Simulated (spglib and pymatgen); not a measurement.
```xyz
12
Lattice="6.6600 0.0000 0.0000 0.0000 4.1591 0.0000 0.0000 0.0000 6.9351" Properties=species:S:1:pos:R:3 pbc="T T T"
Sc     6.6098     1.0398     4.7654
Sc     0.0503     3.1193     2.1697
Sc     3.3803     3.1193     1.2978
Sc     3.2797     1.0398     5.6372
Si     1.9758     1.0398     2.6965
Si     4.6843     3.1193     4.2386
Si     1.3543     3.1193     6.1640
Si     5.3058     1.0398     0.7710
Ru     1.0448     1.0398     0.4274
Ru     5.6152     3.1193     6.5077
Ru     2.2852     3.1193     3.8949
Ru     4.3748     1.0398     3.0401
```

### Question
Find the space group, the conventional cell and the occupied Wyckoff positions.

### Answer
Orthorhombic, point group mmm, Pearson symbol oP12; the primitive cell holds 12 atoms. Sites, in one of the equivalent choices of origin:

Space group Pnma (No. 62); a = 6.6600 Å, b = 4.1591 Å, c = 6.9351 Å, α = β = γ = 90.00°

| atom | site | symmetry | x | y | z |
|---|---|---|---|---|---|
| Sc | 4c | .m. | 0.0075 | 0.7500 | 0.3129 |
| Si | 4c | .m. | 0.2967 | 0.2500 | 0.3888 |
| Ru | 4c | .m. | 0.1569 | 0.2500 | 0.0616 |

The structure is the DFT-relaxed one (GGA, GGA+U or r2SCAN) of Materials Project entry mp-1102525. By spglib and pymatgen, symprec 0.01 Å.
